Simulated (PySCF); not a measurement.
Gas-phase reaction: c-Si3H6 + 3 SiH4 → 6 SiH3

Computed with PySCF (xtb for GFN2) and rigid-rotor harmonic-oscillator thermochemistry at 1 bar. † marks an energy on the PBE0/def2-TZVP geometry and frequencies; other levels use their own. Open shells (unrestricted): SiH3 (multiplicity 2); the rest are closed-shell singlets. GFN2 has no spin-polarisation term. B3LYP is the form with VWN-RPA correlation. c-Si3H6: computed as isolated molecules; such fragments, hydroxides, amides, oligomers or adducts are transient or little studied in the gas.

```csv
level,"ΔH°(298 K), kJ"
B3LYP/def2-TZVP†,762
GFN2-xTB,751
PBE/def2-SVP,(withheld)
PBE/def2-TZVP†,788
PBE0/def2-QZVP†,785
PBE0/def2-SVP†,785
PBE0/def2-TZVP,(withheld)
r2SCAN/def2-TZVP†,(withheld)
LDA/def2-TZVP†,(withheld)
ωB97M-V/def2-TZVP†,842
```

Question: What belongs in the gaps?

Answer: 
- PBE/def2-SVP, ΔH°(298 K), kJ: 790
- PBE0/def2-TZVP, ΔH°(298 K), kJ: 787
- r2SCAN/def2-TZVP†, ΔH°(298 K), kJ: 759
- LDA/def2-TZVP†, ΔH°(298 K), kJ: 912
